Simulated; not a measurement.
**Stack of Sc2CS2 MXene under Ta2CCl2 MXene, unshifted in a perpendicular field**

What dipole does a perpendicular field induce in the stack of Sc2CS2 MXene under Ta2CCl2 MXene, unshifted? A positive field points along +c.

Calculated with an electronic-structure code; plane-wave DFT, r2SCAN-D4, built-in PAW.

## Step 1: Starting point

The cell holds 10 atoms: 2 S, 2 Sc, 2 C, 2 Cl and 2 Ta. Its edges and angles: a = 3.226 Å, b = 3.226 Å, c = 61.396 Å, α = 90.0°, β = 90.0°, γ = 120.0°. Regions: layer 1: Sc2CS2 MXene, 5 atoms (2 S, 2 Sc and 1 C); layer 2: Ta2CCl2 MXene, 5 atoms (2 Cl, 2 Ta and 1 C). Vacuum lies along c.

Coordinates:

```cif
data_structure
_symmetry_space_group_name_H-M 'P 1'
_symmetry_Int_Tables_number 1
_cell_length_a 3.2261
_cell_length_b 3.2261
_cell_length_c 61.3955
_cell_angle_alpha 90.000
_cell_angle_beta 90.000
_cell_angle_gamma 120.000
_cell_volume 553.37
loop_
_atom_site_label
_atom_site_type_symbol
_atom_site_fract_x
_atom_site_fract_y
_atom_site_fract_z
_atom_site_occupancy
S1 S 0.33333 0.66667 0.37625 1
Sc2 Sc 0.66667 0.33333 0.40533 1
C3 C 0.00000 0.00000 0.42606 1
Sc4 Sc 0.33333 0.66667 0.44679 1
S5 S 0.66667 0.33333 0.47587 1
Cl6 Cl 0.33333 0.66667 0.52555 1
Ta7 Ta 0.66667 0.33333 0.55392 1
C8 C 0.00000 0.00000 0.57465 1
Ta9 Ta 0.33333 0.66667 0.59538 1
Cl10 Cl 0.66667 0.33333 0.62375 1
```

## Step 2: Relaxing the slab

The starting cell is a guess, so the in-plane lattice and the atoms are relaxed first, with the slab cut off from its images along the normal.

File input.yaml:

```yaml
crystal:
  lattice:
    - [3.22608, 0.0, 0.0]
    - [-1.61304, 2.7938672346, 0.0]
    - [0.0, 0.0, 61.3955243299]
  atoms:
    - { symbol: S, position: [0.3333333333, 0.6666666667, 0.3762489245] }
    - { symbol: Sc, position: [0.6666666667, 0.3333333333, 0.405327165] }
    - { symbol: C, position: [0.0, 0.0, 0.4260603574] }
    - { symbol: Sc, position: [0.3333333333, 0.6666666667, 0.4467935497] }
    - { symbol: S, position: [0.6666666667, 0.3333333333, 0.4758717902] }
    - { symbol: Cl, position: [0.3333333333, 0.6666666667, 0.5255496785] }
    - { symbol: Ta, position: [0.6666666667, 0.3333333333, 0.5539171846] }
    - { symbol: C, position: [0.0, 0.0, 0.574650377] }
    - { symbol: Ta, position: [0.3333333333, 0.6666666667, 0.5953835694] }
    - { symbol: Cl, position: [0.6666666667, 0.3333333333, 0.6237510755] }
  periodic: [true, true, false]
kpoints:
  mp_grid: { grid: [12, 12, 1] }
hamiltonian:
  xc: r2scan
  dispersion: d4
scf:
  occupations: { method: fermi_dirac, width: 0.05 }
  convergence: { dr2_threshold: 1.0e-09 }
relax:
  f_tol: 0.004
  max_steps: 90
  cell: {}
output:
  write_potential: true
  write_density: true
  volumetric_format: npy
```

Command:

```
> dft run input.yaml --threads 8 --pin off --max-ram 12288MiB --backend cpu --events-out ev --progress --plain --runs-dir out
```

Numbers of over 12 decimals in the logs are rounded to 6 here.

What it wrote:

```text
Warning: relax.cell: scf.convergence.dr2_threshold = 1e-9 eV is looser than the 1.57526345787e-10 eV advised for a relaxation that steers and ends on the stress (1e-10 eV for each atom of the cell: 10, times the square of relax.cell.stress_2d_tol = 0.05 N/m over 25.2 Å (the atoms' height at the walk's start and 5 Å past either face), 1.984e-2 GPa, over a crystal's default 0.05). What an SCF threshold leaves in a stress goes as its square root, and in the free energy as the threshold itself, and one threshold admits the most on a small cell: [figures from the program's tests cut] Set scf.convergence.dr2_threshold to 1.57526345787e-10 eV or tighter. [rest of the remark cut]
Engine: dft, x86_64-unknown-linux-gnu
Pseudopotentials: kind: paw
Pseudopotential: S, paw, valence charge 6, recommended cutoff 500 eV (meta_gga), S.paw
Pseudopotential: Sc, paw, valence charge 11, recommended cutoff 500 eV (meta_gga), Sc.paw
Pseudopotential: C, paw, valence charge 4, recommended cutoff 500 eV (meta_gga), C.paw
Pseudopotential: Cl, paw, valence charge 7, recommended cutoff 500 eV (meta_gga), Cl.paw
Pseudopotential: Ta, paw, valence charge 13, recommended cutoff 500 eV (meta_gga), Ta.paw
Functional definition: r2SCAN
  parameter k0 = 0.174
  parameter k1 = 0.065
  parameter a1 = 4.9479
  exchange = r2scan_x(k0 = k0, k1 = k1, a1 = a1)
  correlation = r2scan_c
Crystal: 10 atoms, lattice volume = 553.373 Å³
Basis set: ecut = 500 eV, 13945 PW (Γ), exchange–correlation on 96×96×1800 points (64 copies of the dense FFT grid, shifted against one another)
Bands: 51, of which v1, the nominal top of the filled ones, is band 41 counted from 1 (40 counted from 0)
Symmetry: 6 space group operations
Space group: P3m1 (ITA 156), of the structure as read, at distance tolerance 8.2e-5 Å
k-points: 19 of 144 (time reversal used)
Non-local potential: S, projectors of the file, l = 0: 2, l = 1: 2, l = 2: 2
Non-local potential: Sc, projectors of the file, l = 0: 3, l = 1: 2, l = 2: 3, l = 3: 1
Non-local potential: C, projectors of the file, l = 0: 2, l = 1: 2, l = 2: 1
Non-local potential: Cl, projectors of the file, l = 0: 2, l = 1: 2, l = 2: 2
Non-local potential: Ta, projectors of the file, l = 0: 3, l = 1: 2, l = 2: 2, l = 3: 1
PAW form: soft (Blöchl's): semilocal exchange-correlation on the pseudo side does not see the compensation charge
PAW frozen core: S, regenerated for the run's functional (the file was generated under x = pbe(κ = 0.804, μ = 0.219515), c = pbe(β = 0.066725))
PAW frozen core: Sc, regenerated for the run's functional (the file was generated under x = pbe(κ = 0.804, μ = 0.219515), c = pbe(β = 0.066725))
PAW frozen core: C, regenerated for the run's functional (the file was generated under x = pbe(κ = 0.804, μ = 0.219515), c = pbe(β = 0.066725))
PAW frozen core: Cl, regenerated for the run's functional (the file was generated under x = pbe(κ = 0.804, μ = 0.219515), c = pbe(β = 0.066725))
PAW frozen core: Ta, regenerated for the run's functional (the file was generated under x = pbe(κ = 0.804, μ = 0.219515), c = pbe(β = 0.066725))
PAW one-centre angular grid: S, 302 points (default); XC on 160 Gauss nodes
PAW one-centre angular grid: Sc, 590 points (default); XC on 160 Gauss nodes
PAW one-centre angular grid: C, 302 points (default); XC on 239 of its mesh's 2573 points in the sphere
PAW one-centre angular grid: Cl, 302 points (default); XC on 160 Gauss nodes
PAW one-centre angular grid: Ta, 590 points (default); XC on 160 Gauss nodes
Initial density: superposition of atomic densities (neutral atoms: chi_scale 0, normalization atom), corrected by the library's trained network
Initial wavefunctions: pseudopotential atomic-orbital guess
Functional: x = r2scan, c = r2scan; τ floored in thin density (d = 2e-4 eV/Å³)
SCF iter   1: F=—  HF=-28661.386748 eV  |F-HF|=—  |Δ(HF+E_count)|=         —  Δρ=5.78e-3  dr2=2.74e0  dr2_τ=3.22e-1  ethr=1.77e-3  ⟨swp⟩=17.1  Hψ=6766  notcnv=0  defer=16
preconditioner: auto → LDOS  [metal: Δε(μ)=0.075 eV  Ē_g=8.652 eV  σ=0.050 eV  W_gap=0.34  n_scr=38 (ndim 8)  ℏωp=11.2 eV  f_vac=0.695  D(μ)=4.10/eV (n_scr^D=22)  β→1.0]
SCF iter   2: F=—  HF=-28661.528328 eV  |F-HF|=—  |Δ(HF+E_count)|=   1.42e-1  Δρ=2.81e-3  dr2=1.26e-1  dr2_τ=1.35e-2  ethr=1.77e-3  ⟨swp⟩=4.7  Hψ=1880  notcnv=0  defer=34
SCF iter   3: F=—  HF=-28661.525191 eV  |F-HF|=—  |Δ(HF+E_count)|=   3.14e-3  Δρ=8.59e-4  dr2=1.11e-2  dr2_τ=9.93e-4  ethr=1.54e-4  ⟨swp⟩=4.0  Hψ=2117  notcnv=0  defer=35
SCF iter   4: F=—  HF=-28661.525276 eV  |F-HF|=—  |Δ(HF+E_count)|=   8.59e-5  Δρ=2.61e-4  dr2=6.64e-4  dr2_τ=7.88e-5  ethr=1.35e-5  ⟨swp⟩=3.2  Hψ=2207  notcnv=0  defer=34
SCF iter   5: F=—  HF=-28661.525343 eV  |F-HF|=—  |Δ(HF+E_count)|=   6.63e-5  Δρ=9.85e-5  dr2=9.84e-5  dr2_τ=3.17e-6  ethr=8.09e-7  ⟨swp⟩=3.5  Hψ=2003  notcnv=0  defer=34
SCF iter   6: F=—  HF=-28661.525376 eV  |F-HF|=—  |Δ(HF+E_count)|=   3.28e-5  Δρ=4.28e-5  dr2=1.41e-5  dr2_τ=6.15e-7  ethr=1.20e-7  ⟨swp⟩=2.9  Hψ=1829  notcnv=0  defer=34
SCF iter   7: F=—  HF=-28661.525381 eV  |F-HF|=—  |Δ(HF+E_count)|=   5.61e-6  Δρ=1.08e-5  dr2=1.47e-6  dr2_τ=4.28e-8  ethr=1.72e-8  ⟨swp⟩=3.3  Hψ=2188  notcnv=0  defer=34
SCF iter   8: F=—  HF=-28661.525491 eV  |F-HF|=—  |Δ(HF+E_count)|=   1.10e-4  Δρ=4.27e-6  dr2=1.08e-7  dr2_τ=4.28e-9  ethr=1.79e-9  ⟨swp⟩=3.2  Hψ=2058  notcnv=0  defer=34
SCF iter   9: F=—  HF=-28661.525491 eV  |F-HF|=—  |Δ(HF+E_count)|=   1.57e-7  Δρ=1.52e-6  dr2=3.62e-8  dr2_τ=1.53e-9  ethr=1.31e-10  ⟨swp⟩=3.5  Hψ=2286  notcnv=0  defer=34
SCF iter  10: F=—  HF=-28661.525491 eV  |F-HF|=—  |Δ(HF+E_count)|=   1.46e-8  Δρ=5.00e-7  dr2=2.09e-9  dr2_τ=6.65e-11  ethr=4.42e-11  ⟨swp⟩=3.2  Hψ=1878  notcnv=0  defer=34
SCF iter  11: F=-28661.525491 eV  HF=-28661.525491 eV  |F-HF|=8.88e-10  |Δ(HF+E_count)|=   2.43e-9  Δρ=1.48e-7  dr2=1.71e-10  dr2_τ=6.34e-12  ethr=1.22e-12  ⟨swp⟩=13.6  Hψ=8482  notcnv=0
SCF 1 converged in 11 iterations: F = -28661.525491 eV  dr2 = 1.71e-10
  greatest PAW one-centre occupation: 0.999 electrons in one spin orbital (limit 2), on the Sc atom at site 1 (counted from 0), in its partial waves of l = 1
relax step   1: F+E_penalty+E_count = -28661.52549092 eV  Δ(F+E_penalty+E_count) = +0.000e0 eV  max|allowed force component| = 4.541e0 eV/Å  Δτ_max = 0.0000 Å  P = +5.148 N/m  Ω = 553.373 Å³  fix = [c, alpha, beta]  reactions: c +0.000 N/m  (11 SCF iters, accepted)
Crystal: 10 atoms, lattice volume = 558.360 Å³
Basis set: ecut = 500 eV, 14029 PW (Γ), exchange–correlation on 96×96×1800 points (64 copies of the dense FFT grid, shifted against one another)
[...]
relax step   9: F+E_penalty+E_count = -28662.78026567 eV  Δ(F+E_penalty+E_count) = -1.012e-3 eV  max|allowed force component| = 8.173e-3 eV/Å  Δτ_max = 0.0135 Å  P = +0.007 N/m  Ω = 617.162 Å³  energy of the carried Pulay correction = -4.991e-3 eV  fix = [c, alpha, beta]  reactions: c +0.000 N/m  (9 SCF iters, accepted)
relax step  10: F+E_penalty+E_count = -28662.78026314 eV  Δ(F+E_penalty+E_count) = +2.532e-6 eV  max|allowed force component| = 6.856e-3 eV/Å  Δτ_max = 0.0044 Å  P = +0.000 N/m  Ω = 617.324 Å³  energy of the carried Pulay correction = -5.003e-3 eV  fix = [c, alpha, beta]  reactions: c +0.000 N/m  (8 SCF iters, accepted)
relax step  11: F+E_penalty+E_count = -28662.78027496 eV  Δ(F+E_penalty+E_count) = -1.182e-5 eV  max|allowed force component| = 4.136e-4 eV/Å  Δτ_max = 0.0013 Å  P = +0.000 N/m  Ω = 617.233 Å³  energy of the carried Pulay correction = -4.996e-3 eV  fix = [c, alpha, beta]  reactions: c +0.000 N/m  (7 SCF iters, accepted)
Basis set: ecut = 500 eV, 15727 PW (Γ), exchange–correlation on 100×100×1800 points (64 copies of the dense FFT grid, shifted against one another)
Initial wavefunctions: pseudopotential atomic-orbital guess (no wavefunctions were taken with the density)
iter 1 solved again at ethr=9.44e-8 eV; its pass at ethr=3.10e-3 eV (dr2=7.74e-5 eV) is discarded
SCF iter   1: F=—  HF=-28662.785482 eV  |F-HF|=—  |Δ(HF+E_count)|=         —  Δρ=1.26e-4  dr2=9.78e-6  dr2_τ=8.47e-5  ethr=9.44e-8  ⟨swp⟩=7.2  Hψ=11817  notcnv=0  defer=1
preconditioner: auto → LDOS  [metal: Δε(μ)=0.060 eV  Ē_g=8.711 eV  σ=0.050 eV  W_gap=0.28  n_scr=38 (ndim 8)  ℏωp=10.6 eV  f_vac=0.714  D(μ)=4.57/eV (n_scr^D=22)  β→1.0]
SCF iter   2: F=—  HF=-28662.785978 eV  |F-HF|=—  |Δ(HF+E_count)|=   4.96e-4  Δρ=9.29e-6  dr2=4.04e-7  dr2_τ=6.15e-8  ethr=1.19e-8  ⟨swp⟩=3.6  Hψ=2380  notcnv=0  defer=1
SCF iter   3: F=—  HF=-28662.786094 eV  |F-HF|=—  |Δ(HF+E_count)|=   1.16e-4  Δρ=4.61e-6  dr2=1.62e-7  dr2_τ=1.52e-8  ethr=4.93e-10  ⟨swp⟩=3.3  Hψ=2296  notcnv=0
SCF iter   4: F=—  HF=-28662.786094 eV  |F-HF|=—  |Δ(HF+E_count)|=   2.38e-8  Δρ=1.62e-6  dr2=1.43e-8  dr2_τ=5.47e-10  ethr=1.97e-10  ⟨swp⟩=3.3  Hψ=1933  notcnv=0
SCF iter   5: F=—  HF=-28662.786094 eV  |F-HF|=—  |Δ(HF+E_count)|=   1.47e-9  Δρ=2.73e-7  dr2=1.12e-9  dr2_τ=6.47e-11  ethr=1.74e-11  ⟨swp⟩=2.9  Hψ=1841  notcnv=0
SCF iter   6: F=-28662.786094 eV  HF=-28662.786094 eV  |F-HF|=1.04e-9  |Δ(HF+E_count)|=  8.37e-11  Δρ=8.42e-8  dr2=7.31e-11  dr2_τ=2.88e-12  ethr=1.22e-12  ⟨swp⟩=25.5  Hψ=9565  notcnv=0
SCF 12 converged in 6 iterations: F = -28662.786094 eV  dr2 = 7.31e-11
relax step  12: F+E_penalty+E_count = -28662.78609389 eV  Δ(F+E_penalty+E_count) = -5.819e-3 eV  max|allowed force component| = 3.420e-4 eV/Å  Δτ_max = 0.0000 Å  P = +0.033 N/m  Ω = 617.233 Å³  fix = [c, alpha, beta]  reactions: c +0.000 N/m  stress off target by 3.30e-2 N/m on what of the cell is left free  SCF on the basis re-selected at this cell (its energy is not comparable with the rows above)  (6 SCF iters)
basis re-selected at this cell: Δ(F+E_penalty+E_count) = -5.819e-3 eV, ΔP = +0.033 N/m vs the last step (what re-selecting the basis moved, of the pressure what is left beyond the Pulay correction that the steps carried, after the strain that the cell walked since its last selection, with what the two solves' SCF thresholds leave and, on support functions, any second-order correction that the steps lacked; it is no measure of the basis error at this ecutwfc). The dense FFT grid was sized anew with the basis: this SCF ran on 25×25×450 points, the steps before it on 24×24×450, so part of this shift can come from that change (see relax.cell in the input reference). [rest of the remark cut]
WARN: The output density's exchange-correlation potential varies sharply where the density is thin. Do not read a vacuum level from v_tot or v_xc, or from such a field of the output density. On a cell that repeats whose density bears no net charge and no dipole along the vacuum's axis use v_es (v_loc + v_h of the components); under efield.dipole_correction with no amplitude use v_es + v_field, which holds any externa [...]
SCF converged after 6 iterations
Free energy (F): -28662.786094 eV
Harris-Foulkes:  -28662.786094 eV  (|F-HF|=1.04e-9)
Internal energy: -28662.748597 eV  (E = F + TS)
E sigma→0 (E₀):  -28662.767345 eV
Entropy (-TS):   -0.037497 eV (-3.750 meV/atom)
Fermi energy:    -5.452672 eV
--- Per-component energies (eV) ---
  E_band       = -2008.782007
  E_kinetic    = 1973.835087
  E_local      = -610298.404819  (includes V_loc(G=0)·N_el)
  E_nonlocal   = 355.843426
  E_hartree    = 303853.051103
  E_xc         = -1099.858605
  E_vxc        = -1321.263789  (∫ρ·V_xc dr)
  E_paw        = -21525.978411  (= ΣΔE_a)
  E_vpaw       = -495.480798  (= ΣTr[D̂ρ^β])
  E_aug_tail   = 0.000241  (compensation charges beyond the density's cutoff)
  E_vtau       = 70.587601  (kinetic-family band-sum trace: ∫τ·v_τ [+ j·A + Jᵃ·Aᵃ] dr)
  E_ewald      = 298082.219091
  E_disp       = -0.924271  (pairwise vdW)
  E_core_change = -2.531439  (= ΣΔE_core)
  E_smearing   = -0.037497  (= −TS)
  E_closure    = -0.000000  (closes the sum)
  Σ components = -28662.786094   (vs F -28662.786094, Δ=0.00e0)
--- Forces (eV/Å), atoms counted from 1 ---
  atom   1  S     -0.00000000    -0.00000000    -0.00007407
  atom   2  Sc    -0.00000000     0.00000000    -0.00021014
  atom   3  C     -0.00000000    -0.00000000    -0.00014963
  atom   4  Sc    -0.00000000    -0.00000000     0.00001650
  atom   5  S      0.00000000     0.00000000     0.00030254
  atom   6  Cl     0.00000000    -0.00000000    -0.00023044
  atom   7  Ta     0.00000000     0.00000000     0.00019038
  atom   8  C      0.00000000     0.00000000     0.00016469
  atom   9  Ta    -0.00000000    -0.00000000    -0.00034139
  atom  10  Cl    -0.00000000     0.00000000     0.00033786
  max |Σ_I F_I| component: 6.30e-6 eV/Å
--- 2D stress c σ (N/m, compression-positive) ---
        0.033027       0.000000      -0.000000
        0.000000       0.033027      -0.000000
       -0.000000      -0.000000       0.000000
  P = ½ c Tr σ = 0.0330 N/m
--- Band table (eV; the first three rows and the last of 19) ---
  k-point 0: bands = [... 37 lower, -5.5132, -5.5132, -5.0264, -4.9683, -4.4140, -3.9804, -3.9804, -3.7940, ... 6 higher]
  k-point 1: bands = [... 37 lower, -5.9929, -5.5496, -5.0706, -4.7999, -4.5083, -4.3677, -4.1977, -3.7777, ... 6 higher]
  k-point 2: bands = [... 37 lower, -6.2973, -5.6566, -5.5511, -5.2292, -4.8655, -4.6107, -4.3767, -3.7173, ... 6 higher]
  k-point 18: bands = [... 37 lower, -6.5632, -6.5549, -6.4800, -6.4249, -6.3292, -6.1408, -3.1385, -3.0425, ... 6 higher]
  the weakly bound empty levels are not read free of the cell's end (no_gap_told)
--- Relaxed structure (11 steps of the walk, 10 accepted, 1 SCFs on fresh bases) ---
  F+E_penalty+E_count = -28662.78609389 eV   max|allowed force component| = 3.420e-4 eV/Å   (the final SCF, on the basis selected at the relaxed cell)
  cell:  # Å, volume = 617.2327 Å³
    - [3.407146, 0, 0]
    - [-1.703573, 2.950675, 0]
    - [0, 0, 61.3955243299]
  atoms:
    - { symbol: S, position: [0.333333, 0.666667, 0.384149] }
    - { symbol: Sc, position: [0.666667, 0.333333, 0.408726] }
    - { symbol: C, position: [1.3691426214454651e-17, 3.911836061273856e-18, 0.430871] }
    - { symbol: Sc, position: [0.333333, 0.666667, 0.452970] }
    - { symbol: S, position: [0.666667, 0.333333, 0.477691] }
    - { symbol: Cl, position: [0.333333, 0.666667, 0.525300] }
    - { symbol: Ta, position: [0.666667, 0.333333, 0.553456] }
    - { symbol: C, position: [-1.3680766596358383e-17, -3.908790456102422e-18, 0.569844] }
    - { symbol: Ta, position: [0.333333, 0.666667, 0.585727] }
    - { symbol: Cl, position: [0.666667, 0.333333, 0.614821] }
```

It took 3.1 min on 8 threads of INTEL XEON PLATINUM 8581C at 2.10GHz (Emerald Rapids), shared host; peak memory 3.2 GiB.

The steps of the relaxation:

```
step  energy less that of the first step (eV)  largest force component (eV/Å)  volume (Å³)
   1                                   0.0000                          4.5412       553.37
   2                                  -0.8822                          0.8144       558.36
   3                                  -1.0954                          0.6647       588.91
   4                                  -1.1416                          0.4598       594.38
   5                                  -1.2006                          0.3676       599.42
   6                                  -1.2468                          0.1427       611.26
   7                                  -1.2538                          0.0818       617.78
   8                                  -1.2504                          0.2934       617.49
   9                                  -1.2548                          0.0082       617.16
  10                                  -1.2548                          0.0069       617.32
  11                                  -1.2548                          0.0004       617.23
 12*                                  -1.2606                          0.0003       617.23
```

Relaxation steps marked * repeat the geometry before them on a plane-wave basis chosen anew for their cell, so energy and pressure can jump there. Relaxation step 8 was tried and not accepted.

Forces are held to the 6 operations that the run works with; a distortion that breaks them can't arise in this run.

```
cell as run  before  after  change
      a (Å)   3.226  3.407  +5.6 %
      b (Å)   3.226  3.407  +5.6 %
```

The atoms that moved most (Å, along periodic axes as changes of fractional coordinates times the final cell, across vacuum about the mean position):

```
atom     dx     dy      dz  length
 Ta9  0.000  0.000  -0.593   0.593
Cl10  0.000  0.000  -0.548   0.548
  S1  0.000  0.000   0.485   0.485
 Sc4  0.000  0.000   0.379   0.379
  C3  0.000  0.000   0.295   0.295
  C8  0.000  0.000  -0.295   0.295
 Sc2  0.000  0.000   0.209   0.209
  S5  0.000  0.000   0.112   0.112
```

The relaxed structure:

```cif
data_structure
_symmetry_space_group_name_H-M 'P 1'
_symmetry_Int_Tables_number 1
_cell_length_a 3.4071
_cell_length_b 3.4071
_cell_length_c 61.3955
_cell_angle_alpha 90.000
_cell_angle_beta 90.000
_cell_angle_gamma 120.000
_cell_volume 617.23
loop_
_atom_site_label
_atom_site_type_symbol
_atom_site_fract_x
_atom_site_fract_y
_atom_site_fract_z
_atom_site_occupancy
S1 S 0.33333 0.66667 0.38415 1
Sc2 Sc 0.66667 0.33333 0.40873 1
C3 C 0.00000 0.00000 0.43087 1
Sc4 Sc 0.33333 0.66667 0.45297 1
S5 S 0.66667 0.33333 0.47769 1
Cl6 Cl 0.33333 0.66667 0.52530 1
Ta7 Ta 0.66667 0.33333 0.55346 1
C8 C 0.00000 0.00000 0.56984 1
Ta9 Ta 0.33333 0.66667 0.58573 1
Cl10 Cl 0.66667 0.33333 0.61482 1
```

Numbers from this step:

- energy at zero smearing: -28662.7673 eV

The lattice constant a goes from 3.226 to 3.407 Å.

(Continued in part 2 of 3.)

[Logs are printed without paths, hosts, clocks, repeated set-up lines and the standing remarks that a program may print on its own settings, such as how far it seeks lower states.]

[Hosts, paths, dates, database ids (printed as entryN), source tags and the programs' standing remarks are cut or masked in the printed files.]

[Maps of the electrostatic potential energy from the program leave out the sawtooth potential of an applied field or a dipole correction, so their vacuum need not be flat; planar profiles and work functions include it.]
